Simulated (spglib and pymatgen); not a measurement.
Space group P-1 (No. 2); a = 5.9236 Å, b = 8.1203 Å, c = 8.1242 Å, α = 112.60°, β = 101.25°, γ = 97.05°

| atom | site | symmetry | x | y | z |
|---|---|---|---|---|---|
| Cu | 1a | -1 | 0.0000 | 0.0000 | 0.0000 |
| H | 2i | 1 | 0.1570 | 0.1964 | 0.3427 |
| H | 2i | 1 | 0.7809 | 0.2487 | 0.0832 |
| H | 2i | 1 | 0.1807 | 0.5541 | 0.5808 |
| Pb | 2i | 1 | 0.3677 | 0.4884 | 0.2550 |
| Pb | 2i | 1 | 0.5594 | 0.0462 | 0.2700 |
| S | 2i | 1 | 0.0608 | 0.2790 | 0.7354 |
| O | 2i | 1 | 0.2108 | 0.1865 | 0.2319 |
| O | 2i | 1 | 0.7254 | 0.1170 | 0.0449 |
| O | 2i | 1 | 0.3271 | 0.6066 | 0.5638 |
| O | 2i | 1 | 0.1956 | 0.8077 | 0.3181 |
| O | 2i | 1 | 0.1625 | 0.2183 | 0.5736 |
| O | 2i | 1 | 0.0858 | 0.4835 | 0.8114 |
| O | 2i | 1 | 0.1951 | 0.2294 | 0.8800 |

Question: Decompose the zone-centre vibrations into irreducible representations and say which are IR or Raman active.

Answer: Point group -1, 27 atoms in the primitive cell, 81 modes. Γ = 39Ag + 42Au. Acoustic: 3Au. IR active: 39Au. Raman active: 39Ag. Silent: none. (Labels as in phonopy's character tables, standard setting.)

Question: Which tensor components does the point group allow?

Answer: 
| Property | Result |
|---|---|
| Point group | -1 |
| Centre of inversion | yes |
| Chiral (Sohncke) group | no |
| Spontaneous polarisation | forbidden |
| Dielectric tensor | 6 independent; non-zero ε11, ε22, ε33, ε23, ε13, ε12 |
| Piezoelectric tensor | all zero |
| Elastic tensor | 21 independent; non-zero C11, C12, C13, C14, C15, C16, C22, C23, C24, C25, C26, C33, C34, C35, C36, C44, C45, C46, C55, C56, C66 |

(Cartesian frame: a along x, b in the xy plane; Voigt indices.)

Structure: Materials Project mp-1194046, relaxed with DFT. (spglib and pymatgen; tolerance 0.01 Å.)
